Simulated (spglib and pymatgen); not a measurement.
The cell below is in an arbitrary setting: basis, origin, orientation and order of atoms are not standard.

```
CELL_PARAMETERS angstrom
      8.16372     0.00000     7.73861
      8.16372     0.00000     0.00000
     -4.08186     7.06999     7.73861
ATOMIC_POSITIONS crystal
  Pd 0.17042 0.26776 0.42381
  Pd 0.00375 0.76776 0.09047
  Pd 0.41263 0.35888 0.09047
  Pd 0.57930 0.85888 0.42381
  Si 0.95932 0.31128 0.59138
  Si 0.62507 0.31402 0.42563
  Si 0.95932 0.81402 0.59138
  Si 0.12781 0.81128 0.92289
  Si 0.12099 0.81810 0.42563
  Si 0.62373 0.31536 0.92289
  Si 0.95797 0.31263 0.08865
  Si 0.45524 0.81536 0.59138
  Si 0.62373 0.81263 0.92289
  Si 0.45524 0.31810 0.59138
  Si 0.12781 0.30855 0.92289
  Si 0.46205 0.80855 0.08865
  Tm 0.04152 0.06332 0.75714
  Tm 0.55403 0.06332 0.24463
  Tm 0.02901 0.10086 0.26965
  Tm 0.01650 0.60086 0.78216
  Tm 0.55403 0.52579 0.24463
  Tm 0.54152 0.56332 0.75714
  Tm 0.02901 0.56332 0.26965
  Tm 0.56654 0.02579 0.73212
```

### Question
Reduce this cell to its standard setting and name the space group.

### Answer
Hexagonal, point group 6/mmm, Pearson symbol hP24; the primitive cell holds 24 atoms. Sites, in one of the equivalent choices of origin:

Space group P6₃/mmc (No. 194); a = b = 8.164 Å, c = 7.739 Å, α = β = 90.00°, γ = 120.00°

```tsv
atom	site	symmetry	x	y	z
Tm	6h	mm2	0.5125	0.0250	0.2500
Tm	2b	-6m2	0.0000	0.0000	0.2500
Si	12k	.m.	0.1658	0.3315	0.0020
Pd	4f	3m.	0.3333	0.6667	0.0456
```

Coordinates from mp-1208008 of the Materials Project (computed, not measured). By spglib and pymatgen, symprec 0.01 Å.
